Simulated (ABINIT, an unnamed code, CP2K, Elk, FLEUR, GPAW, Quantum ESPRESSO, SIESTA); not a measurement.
**Code comparison for SrTe (Fm-3m, 2 atoms in the cell)**

Self-consistent single point.

```yaml
crystal:
  lattice:
    - [0.00000, 3.33599, 3.33599]
    - [3.33599, 0.00000, 3.33599]
    - [3.33599, 3.33599, 0.00000]
  atoms:
    - { symbol: Sr, position: [0.00000, 0.00000, 0.00000] }
    - { symbol: Te, position: [0.50000, 0.50000, 0.50000] }
```

Shared settings, as the unnamed code writes them: kpoints.mp_grid.grid = 9 9 9; scf.occupations.method = fermi_dirac; scf.occupations.width = 0.0007 Ry. Potentials and cutoffs stand in the table.

```
code                                                                                                                                      model  pressure (GPa)  gap on the mesh (eV)           cutoff
----------------  -----------------------------------------------------------------------------------------------------------------------------  --------------  --------------------  ---------------
ABINIT                                                           PBEsol, norm-conserving pseudopotentials (PseudoDojo nc-sr-04 PBEsol standard)           -1.02                 1.683            82 Ry
GPAW                                                                                      PBEsol, GPAW PAW datasets PBEsol (made by gpaw-setup)           -0.89                 1.698           600 eV
Elk                                           PBEsol, all-electron FP-LAPW, Elk's shipped species files, APW+lo basis with extra local orbitals               –                 1.673         rgkmax 8
unnamed                                                                                                 PBEsol, default PAW files made with PBE           -1.00                 1.680          30.9 Ry
SIESTA            GGA PBEsol, numerical atomic orbitals DZP, PseudoDojo PBEsol standard norm-conserving potentials (rewritten from UPF to PSML)            0.41                 2.672      grid 300 Ry
CP2K                                                                 PBEsol, GPW, DZVP-MOLOPT-SR-GTH basis, GTH-PBE potentials (GTH_POTENTIALS)           -0.38                 2.037      grid 500 Ry
FLEUR                                                                           PBEsol, all-electron FLAPW (FLEUR), scalar-relativistic valence               –                 1.679  Kmax 3.8 1/bohr
Quantum ESPRESSO                                                                           PBEsol, SSSP 1.1.2 efficiency (PBE) pseudopotentials           -0.92                 1.626            40 Ry
```

A dash marks a value that a program does not give, or that is left out as unsure.

Gaps are read on the mesh.

On the unnamed code's run: spin-orbit coupling is off.

The spread over the programs that give each value: pressure within 1.43 GPa; gap on the mesh within 1.046 eV.

SIESTA and CP2K use small atom-centred bases, whose incompleteness enters pressures, forces and empty levels differently from a plane-wave cutoff. Elk and FLEUR treat all electrons, but the usual bases taken here (sphere radii, linearisation, local orbitals, empty states) were not tested for convergence, so the values are no reference for the others. The unnamed code's pressure is given at a fixed set of plane waves, as the other plane-wave codes print theirs. In the pressure, SIESTA (by 1.37) lies more than 1 GPa from the median of the plane-wave programs. In the gap, SIESTA (by 0.991) and CP2K (by 0.356) lie more than 0.12 eV from the median of the plane-wave programs.

The starting cell has typed, rounded lattice constants, without a prior relaxation at this level. Its lattice was rescaled by a random factor within 2.5 % of one.

Keys are those of the unnamed code.
